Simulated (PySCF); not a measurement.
CH8N2Sn, SMILES [SnH]([NH2])([NH2])[CH3].

Coordinates come from a B3LYP-D3(BJ)/def2-SVP optimisation. The structure was generated by enumeration; whether it is a known compound was not checked. The def2 effective core potentials stand for the cores of Sn; spin–orbit coupling is left out. The values are those of a single conformer.

Computed with B3LYP-D3(BJ)/def2-SVP (PySCF).

Frequencies are harmonic and unscaled.

```json
[
 {"mode": "1", "ν (cm⁻¹)": "11", "IR (km/mol)": "0.0", "Raman (Å⁴/amu)": "0.0", "depolarisation": "–", "moving atoms (share of kinetic energy)": "H 98 %"},
 {"mode": "2", "ν (cm⁻¹)": "113", "IR (km/mol)": "0.3", "Raman (Å⁴/amu)": "2.2", "depolarisation": "0.75", "moving atoms (share of kinetic energy)": "H 81 %, C 11 %"},
 {"mode": "3", "ν (cm⁻¹)": "135", "IR (km/mol)": "4.2", "Raman (Å⁴/amu)": "1.3", "depolarisation": "0.73", "moving atoms (share of kinetic energy)": "H 53 %, C 18 %, N 17 %, Sn 12 %"},
 {"mode": "4", "ν (cm⁻¹)": "157", "IR (km/mol)": "0.3", "Raman (Å⁴/amu)": "1.7", "depolarisation": "0.74", "moving atoms (share of kinetic energy)": "H 46 %, N 26 %, C 23 %"},
 {"mode": "5", "ν (cm⁻¹)": "169", "IR (km/mol)": "9.9", "Raman (Å⁴/amu)": "6.3", "depolarisation": "0.66", "moving atoms (share of kinetic energy)": "N 63 %, H 24 %, Sn 13 %"},
 {"mode": "6", "ν (cm⁻¹)": "187", "IR (km/mol)": "70.4", "Raman (Å⁴/amu)": "1.6", "depolarisation": "0.75", "moving atoms (share of kinetic energy)": "H 63 %, N 29 %"},
 {"mode": "7", "ν (cm⁻¹)": "490", "IR (km/mol)": "76.2", "Raman (Å⁴/amu)": "16.2", "depolarisation": "0.43", "moving atoms (share of kinetic energy)": "H 88 %"},
 {"mode": "8", "ν (cm⁻¹)": "502", "IR (km/mol)": "297.2", "Raman (Å⁴/amu)": "3.5", "depolarisation": "0.75", "moving atoms (share of kinetic energy)": "H 53 %, N 44 %"},
 {"mode": "9", "ν (cm⁻¹)": "516", "IR (km/mol)": "1.6", "Raman (Å⁴/amu)": "43.7", "depolarisation": "0.06", "moving atoms (share of kinetic energy)": "N 46 %, H 30 %, C 22 %"},
 {"mode": "10", "ν (cm⁻¹)": "528", "IR (km/mol)": "13.4", "Raman (Å⁴/amu)": "9.2", "depolarisation": "0.75", "moving atoms (share of kinetic energy)": "C 47 %, H 22 %, N 20 %, Sn 10 %"},
 {"mode": "11", "ν (cm⁻¹)": "568", "IR (km/mol)": "42.2", "Raman (Å⁴/amu)": "5.6", "depolarisation": "0.75", "moving atoms (share of kinetic energy)": "H 66 %, N 24 %, Sn 10 %"},
 {"mode": "12", "ν (cm⁻¹)": "617", "IR (km/mol)": "35.9", "Raman (Å⁴/amu)": "13.0", "depolarisation": "0.74", "moving atoms (share of kinetic energy)": "H 74 %, N 23 %"},
 {"mode": "13", "ν (cm⁻¹)": "621", "IR (km/mol)": "58.2", "Raman (Å⁴/amu)": "4.2", "depolarisation": "0.35", "moving atoms (share of kinetic energy)": "H 65 %, N 30 %"},
 {"mode": "14", "ν (cm⁻¹)": "758", "IR (km/mol)": "66.5", "Raman (Å⁴/amu)": "2.4", "depolarisation": "0.75", "moving atoms (share of kinetic energy)": "H 84 %, C 14 %"},
 {"mode": "15", "ν (cm⁻¹)": "765", "IR (km/mol)": "43.1", "Raman (Å⁴/amu)": "4.3", "depolarisation": "0.74", "moving atoms (share of kinetic energy)": "H 84 %, C 15 %"},
 {"mode": "16", "ν (cm⁻¹)": "815", "IR (km/mol)": "0.0", "Raman (Å⁴/amu)": "3.5", "depolarisation": "0.75", "moving atoms (share of kinetic energy)": "H 88 %, N 9 %"},
 {"mode": "17", "ν (cm⁻¹)": "849", "IR (km/mol)": "57.5", "Raman (Å⁴/amu)": "1.0", "depolarisation": "0.67", "moving atoms (share of kinetic energy)": "H 88 %, N 9 %"},
 {"mode": "18", "ν (cm⁻¹)": "1215", "IR (km/mol)": "1.4", "Raman (Å⁴/amu)": "5.6", "depolarisation": "0.15", "moving atoms (share of kinetic energy)": "H 82 %, C 18 %"},
 {"mode": "19", "ν (cm⁻¹)": "1436", "IR (km/mol)": "2.0", "Raman (Å⁴/amu)": "10.6", "depolarisation": "0.75", "moving atoms (share of kinetic energy)": "H 95 %"},
 {"mode": "20", "ν (cm⁻¹)": "1438", "IR (km/mol)": "1.6", "Raman (Å⁴/amu)": "10.6", "depolarisation": "0.75", "moving atoms (share of kinetic energy)": "H 95 %"},
 {"mode": "21", "ν (cm⁻¹)": "1539", "IR (km/mol)": "3.6", "Raman (Å⁴/amu)": "4.3", "depolarisation": "0.74", "moving atoms (share of kinetic energy)": "H 92 %, N 8 %"},
 {"mode": "22", "ν (cm⁻¹)": "1540", "IR (km/mol)": "14.7", "Raman (Å⁴/amu)": "6.7", "depolarisation": "0.71", "moving atoms (share of kinetic energy)": "H 92 %, N 8 %"},
 {"mode": "23", "ν (cm⁻¹)": "1906", "IR (km/mol)": "175.3", "Raman (Å⁴/amu)": "183.9", "depolarisation": "0.21", "moving atoms (share of kinetic energy)": "H 99 %"},
 {"mode": "24", "ν (cm⁻¹)": "3049", "IR (km/mol)": "6.5", "Raman (Å⁴/amu)": "125.4", "depolarisation": "0.00", "moving atoms (share of kinetic energy)": "H 98 %"},
 {"mode": "25", "ν (cm⁻¹)": "3152", "IR (km/mol)": "4.1", "Raman (Å⁴/amu)": "83.9", "depolarisation": "0.74", "moving atoms (share of kinetic energy)": "H 90 %, C 10 %"},
 {"mode": "26", "ν (cm⁻¹)": "3162", "IR (km/mol)": "2.9", "Raman (Å⁴/amu)": "86.4", "depolarisation": "0.75", "moving atoms (share of kinetic energy)": "H 90 %, C 10 %"},
 {"mode": "27", "ν (cm⁻¹)": "3492", "IR (km/mol)": "2.6", "Raman (Å⁴/amu)": "123.8", "depolarisation": "0.20", "moving atoms (share of kinetic energy)": "H 96 %"},
 {"mode": "28", "ν (cm⁻¹)": "3493", "IR (km/mol)": "1.7", "Raman (Å⁴/amu)": "204.0", "depolarisation": "0.06", "moving atoms (share of kinetic energy)": "H 96 %"},
 {"mode": "29", "ν (cm⁻¹)": "3584", "IR (km/mol)": "4.0", "Raman (Å⁴/amu)": "101.6", "depolarisation": "0.74", "moving atoms (share of kinetic energy)": "H 92 %, N 8 %"},
 {"mode": "30", "ν (cm⁻¹)": "3585", "IR (km/mol)": "3.5", "Raman (Å⁴/amu)": "94.6", "depolarisation": "0.74", "moving atoms (share of kinetic energy)": "H 92 %, N 8 %"}
]
```
